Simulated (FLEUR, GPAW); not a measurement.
A FLEUR input for a self-consistent single point of MgGa3 (P-6m2, 4 atoms in the cell) (DFT, LDA (Vosko-Wilk-Nusair), all-electron FLAPW (FLEUR), scalar-relativistic valence):

Input of the input generator:

```
scf MgGa3
&input film=f /
6.0703293439 0.0000000213 0.0000000000
-3.0351646904 5.2570594105 0.0000000000
0.0000000000 0.0000000000 16.7507213413
1.0
1.0 1.0 1.0

4
12 0.0000001667 -0.0000001667 0.5000000000
31 0.0000001667 -0.0000001667 -0.0000000000
31 0.6666668333 0.3333331667 0.7568600000
31 0.6666668333 0.3333331667 0.2431400000

&comp jspins=1 /
&exco xctyp='vwn' /
&kpt div1=8 div2=8 div3=3 gamma=t /
&end /
```

```xml
<?xml version="1.0" encoding="UTF-8" standalone="no"?>
<fleurInput fleurInputVersion="0.39">
   <comment>
      scf MgGa3                                                                                           
   </comment>
   <calculationSetup>
      <cutoffs Kmax="4.0" Gmax="14.0" GmaxXC="14.0" numbands="0"/>
      <scfLoop itmax="80" minDistance="0.00001" maxIterBroyd="25" imix="Anderson" alpha="0.05" precondParam="0.0" spinf="2.0"/>
      <coreElectrons ctail="T" frcor="F" kcrel="0" coretail_lmax="0"/>
      <xcFunctional name="vwn" relativisticCorrections="F"/>
      <magnetism jspins="1"/>
      <soc l_soc="F" theta="0.0" phi="0.0" spav="F"/>
      <expertModes spex="0" secvar="F"/>
      <geometryOptimization l_f="T" forcealpha="1.0" forcemix="BFGS" epsdisp="0.00001" epsforce="0.00001"/>
      <ldaU l_linMix="F" mixParam="0.05" spinf="1.0"/>
   </calculationSetup>
   <cell>
      <bzIntegration valenceElectrons="49.0" mode="gauss" fermiSmearingEnergy="0.00367493">
         <kPointListSelection listName="default-1"/>
         <!-- k-points included here -->
         <xi:include xmlns:xi="http://www.w3.org/2001/XInclude" href="kpts.xml"> </xi:include>
      </bzIntegration>
      <!-- symmetry operations included here -->
      <xi:include xmlns:xi="http://www.w3.org/2001/XInclude" href="sym.xml"> </xi:include>
      <bulkLattice scale="1.0">
         <bravaisMatrix>
            <row-1>    6.0703293439000001     0.0000000213000000     0.0000000000000000</row-1>
            <row-2>   -3.0351646903999998     5.2570594105000001     0.0000000000000000</row-2>
            <row-3>    0.0000000000000000     0.0000000000000000    16.7507213413000002</row-3>
         </bravaisMatrix>
      </bulkLattice>
   </cell>
   <atomSpecies>
      <species name="Magnesium (Mg)" element="Mg" atomicNumber="12">
         <mtSphere radius="2.67" gridPoints="923" logIncrement="0.013"/>
         <atomicCutoffs lmax="10" lnonsphr="8"/>
         <electronConfig flipSpins="F">
            <coreConfig>(1s1/2)</coreConfig>
            <valenceConfig>(2s1/2) (2p1/2) (2p3/2) (3s1/2)</valenceConfig>
         </electronConfig>
         <energyParameters s="3" p="3" d="3" f="4"/>
         <lo type="SCLO" l="0" n="2" eDeriv="0"/>
         <lo type="SCLO" l="1" n="2" eDeriv="0"/>
      </species>
      <species name="Gallium (Ga)" element="Ga" atomicNumber="31">
         <mtSphere radius="2.51" gridPoints="867" logIncrement="0.014"/>
         <atomicCutoffs lmax="10" lnonsphr="8"/>
         <electronConfig flipSpins="F">
            <coreConfig>(1s1/2) (2s1/2) (2p1/2) (2p3/2) (3s1/2) (3p1/2) (3p3/2)</coreConfig>
            <valenceConfig>(4s1/2) (3d3/2) (3d5/2) (4p1/2) (4p3/2)</valenceConfig>
            <stateOccupation state="(4p1/2)" spinUp="0.1666666666667" spinDown="0.1666666666667"/>
            <stateOccupation state="(4p3/2)" spinUp="0.3333333333333" spinDown="0.3333333333333"/>
         </electronConfig>
         <energyParameters s="4" p="4" d="3" f="4"/>
      </species>
   </atomSpecies>
   <atomGroups>
      <atomGroup species="Magnesium (Mg)">
         <relPos label="                   1">.0000000000 .0000000000 1.000/2.000</relPos>
         <force calculate="T" relaxXYZ="TTT"/>
      </atomGroup>
      <atomGroup species="Gallium (Ga)">
         <relPos label="                   2">.0000000000 .0000000000 .0000000000</relPos>
         <force calculate="T" relaxXYZ="TTT"/>
      </atomGroup>
      <atomGroup species="Gallium (Ga)">
         <relPos label="                   3">-1.000/3.000 1.000/3.000 -.2431400000</relPos>
         <relPos label="                   4">-1.000/3.000 1.000/3.000 .2431400000</relPos>
         <force calculate="T" relaxXYZ="TTT"/>
      </atomGroup>
   </atomGroups>
   <output dos="F" band="F" slice="F">
      <checks vchk="F" cdinf="F"/>
      <bandDOS minEnergy="-.5*Htr" maxEnergy="0.5*Htr" sigma="0.015" storeEVData="T"/>
      <vacuumDOS vacdos="F" integ="F" star="F" nstars="0" locx1="0.0" locy1="0.0" locx2="0.0" locy2="0.0" nstm="0" tworkf="0.0"/>
      <unfoldingBand unfoldBand="F" supercellX="1" supercellY="1" supercellZ="1"/>
      <plotting iplot="0" polar="F">
         <plot TwoD="T" vec1="  1.0  0.0  0.0" vec2="  0.0  1.0  0.0" vec3="  0.0  0.0  1.0" zero="  0.0  0.0  0.0" file="plot"/>
      </plotting>
      <chargeDensitySlicing numkpt="0" minEigenval="0.0" maxEigenval="0.0" nnne="0" pallst="F"/>
      <specialOutput eonly="F"/>
      <magneticCircularDichroism mcd="F" energyLo="-10.0" energyUp="0.0"/>
   </output>
  <!-- We include the file relax.xml here to enable relaxations (see documentation) -->
  <xi:include xmlns:xi="http://www.w3.org/2001/XInclude" href="relax.xml"> <xi:fallback/> </xi:include>
</fleurInput>
```

Q: Translate this input to GPAW.

A: This is the input that was run; spellings and numerical settings could be chosen otherwise.

```python
from ase import Atoms
from ase.units import GPa
from gpaw import GPAW

atoms = Atoms(['Mg', 'Ga', 'Ga', 'Ga'],
              cell=[[3.212280, 0.000000, 0.000000],
                    [-1.606140, 2.781916, 0.000000],
                    [0.000000, 0.000000, 8.864100]],
              positions=[[0.000000, 0.000000, 4.432050],
                         [0.000000, 0.000000, 0.000000],
                         [1.606142, 0.927304, 6.708883],
                         [1.606142, 0.927304, 2.155217]],
              pbc=True)

calc = GPAW(mode={'name': 'pw', 'ecut': 800},
            xc='LDA',
            kpts={'size': (8, 8, 3), 'gamma': True},
            occupations={'name': 'methfessel-paxton', 'width': 0.1, 'order': 0},
            nbands=-8,
            convergence={'density': 1e-05, 'energy': 1e-05},
            symmetry={'symmorphic': False, 'tolerance': 0.0005},
            maxiter=150,
            txt='-')

atoms.calc = calc

energy = atoms.get_potential_energy()
print('Energy (eV):', round(energy, 6))
forces = atoms.get_forces()
print('Forces (eV/Ang):')
print(forces.round(5))
stress = atoms.get_stress()
print('Stress (GPa, Voigt):', (stress / GPa).round(4))
```

Basis, cutoffs, solver keys and any potentials are the target program's own. This input uses DFT LDA (Perdew-Wang 92), plane waves, GPAW PAW datasets LDA (gpaw-data 1.0.1). LDA parametrisations can differ slightly between programs.

The starting cell comes from a database of computed structures (which also holds hypothetical and non-ambient phases and stackings), without a prior relaxation at this level.
